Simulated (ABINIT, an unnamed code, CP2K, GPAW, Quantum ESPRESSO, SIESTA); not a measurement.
# Hf2Al3Au (P1, 6 atoms in the cell) computed with different codes at matched settings

Self-consistent single point.

```yaml
crystal:
  lattice:
    - [2.64712, 1.52832, 4.24390]
    - [-2.64712, 1.52832, 4.24390]
    - [0.00000, -3.05663, 4.24390]
  atoms:
    - { symbol: Hf, position: [0.36873, 0.38882, 0.36780] }
    - { symbol: Hf, position: [0.61972, 0.61777, 0.63432] }
    - { symbol: Al, position: [0.46640, 0.01534, 0.00743] }
    - { symbol: Al, position: [0.01212, 0.49087, 0.00192] }
    - { symbol: Al, position: [0.02044, 0.97366, 0.51796] }
    - { symbol: Au, position: [0.01258, 0.01354, 0.97057] }
```

Shared settings, as the unnamed code writes them: kpoints.mp_grid.grid = 4 4 4; scf.occupations.method = gaussian; scf.occupations.width = 0.2 eV. Potentials and cutoffs stand in the table.

```json
[
 {"code": "ABINIT", "model": "LDA (PW92), norm-conserving pseudopotentials (PseudoDojo nc-sr-04 LDA standard)", "pressure (GPa)": "-3.61", "largest force (eV/Å)": "2.219", "cutoff": "76 Ry"},
 {"code": "GPAW", "model": "LDA (Perdew-Wang 92), GPAW PAW datasets LDA (gpaw-data 1.0.1)", "pressure (GPa)": "-2.20", "largest force (eV/Å)": "2.279", "cutoff": "550 eV"},
 {"code": "unnamed code", "model": "LDA (PW92), PAW files made with PBE", "pressure (GPa)": "-2.81", "largest force (eV/Å)": "2.240", "cutoff": "420 eV"},
 {"code": "Quantum ESPRESSO", "model": "LDA (PZ), GBRV 1.5 ultrasoft (LDA) pseudopotentials", "pressure (GPa)": "-3.09", "largest force (eV/Å)": "2.244", "cutoff": "40 Ry"},
 {"code": "SIESTA", "model": "LDA PW92, numerical atomic orbitals TZP, PseudoDojo LDA standard norm-conserving potentials (rewritten from UPF to PSML)", "pressure (GPa)": "-3.80", "largest force (eV/Å)": "2.337", "cutoff": "grid 350 Ry"},
 {"code": "CP2K", "model": "LDA (Pade form), GPW, DZVP-MOLOPT-SR-GTH basis, GTH-PADE potentials (GTH_POTENTIALS)", "pressure (GPa)": "-10.63", "largest force (eV/Å)": "2.258", "cutoff": "grid 500 Ry"}
]
```

Size of the force on each atom (eV/Å): Sizes of forces hide their directions.

```
code                Hf1    Hf2    Al3    Al4    Al5    Au6
----------------  -----  -----  -----  -----  -----  -----
ABINIT            0.459  0.522  2.219  1.213  1.322  1.271
GPAW              0.477  0.557  2.279  1.242  1.366  1.346
unnamed           0.469  0.548  2.240  1.226  1.333  1.311
Quantum ESPRESSO  0.474  0.548  2.244  1.228  1.344  1.311
SIESTA            0.457  0.534  2.337  1.276  1.369  1.353
CP2K              0.397  0.468  2.258  1.229  1.260  1.203
```

On the unnamed code's run: spin-orbit coupling is off.

The spread over the programs that give each value: pressure within 8.43 GPa; largest force within 0.118 eV/Å.

SIESTA and CP2K use small atom-centred bases, whose incompleteness enters pressures, forces and empty levels differently from a plane-wave cutoff. The unnamed code's pressure is given at a fixed set of plane waves, as the other plane-wave codes print theirs; with its correction for the finite basis it is -2.78 GPa. The same LDA comes in different parametrisations, which differ slightly. In the pressure, CP2K (by 7.67) lies more than 1 GPa from the median of the plane-wave programs. In the force vectors, SIESTA (by 0.096) and CP2K (by 0.215) lie more than 0.08 eV/Å from the median of the plane-wave programs.

The starting cell comes from a database of computed structures (which also holds hypothetical and non-ambient phases and stackings), without a prior relaxation at this level. Its atoms were displaced at random from the sites of space group no. 166.

Keys are those of the unnamed code.
